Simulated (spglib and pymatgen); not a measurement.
The cell below is in an arbitrary setting: basis, origin, orientation and order of atoms are not standard.

```yaml
crystal:
  lattice:
    - [6.52217, 6.58216, -4.97406]
    - [0.08364, -6.58216, 4.97406]
    - [9.82508, 0.00000, -4.97406]
  atoms:
    - { symbol: Dy, position: [0.05247, 0.58603, 0.20318] }
    - { symbol: Dy, position: [0.95651, 0.22071, 0.43382] }
    - { symbol: Dy, position: [0.17453, 0.96005, 0.95514] }
    - { symbol: Dy, position: [0.83445, 0.84669, 0.68186] }
    - { symbol: Na, position: [0.29482, 0.33348, 0.70828] }
    - { symbol: Na, position: [0.71416, 0.47326, 0.92872] }
    - { symbol: Na, position: [0.58700, 0.09754, 0.18016] }
    - { symbol: Na, position: [0.42198, 0.70920, 0.45684] }
    - { symbol: O, position: [0.50085, 0.27593, 0.40448] }
    - { symbol: O, position: [0.12945, 0.15213, 0.15208] }
    - { symbol: O, position: [0.39786, 0.92366, 0.65375] }
    - { symbol: O, position: [0.27862, 0.55058, 0.89991] }
    - { symbol: O, position: [0.50813, 0.53081, 0.23252] }
    - { symbol: O, position: [0.61112, 0.88308, 0.98325] }
    - { symbol: O, position: [0.87953, 0.65461, 0.48492] }
    - { symbol: O, position: [0.73036, 0.25616, 0.73709] }
```

Question: Determine the space group and list the independent atoms.

Answer: Monoclinic, point group 2/m, Pearson symbol mS32; the primitive cell holds 16 atoms. Sites, in one of the equivalent choices of origin:

Space group C2/c (No. 15); a = 6.606 Å, b = 13.164 Å, c = 5.925 Å, α = γ = 90.00°, β = 122.91°

| atom | site | symmetry | x | y | z |
|---|---|---|---|---|---|
| Na | 4e | 2 | 0.0000 | 0.0558 | 0.7500 |
| Na | 4e | 2 | 0.0000 | 0.1801 | 0.2500 |
| Dy | 4e | 2 | 0.0000 | 0.4327 | 0.2500 |
| Dy | 4e | 2 | 0.0000 | 0.6933 | 0.2500 |
| O | 8f | 1 | 0.2296 | 0.3119 | 0.2098 |
| O | 8f | 1 | 0.2921 | 0.0635 | 0.2917 |

Structure: Materials Project mp-752672, relaxed with DFT. By spglib and pymatgen, symprec 0.01 Å.
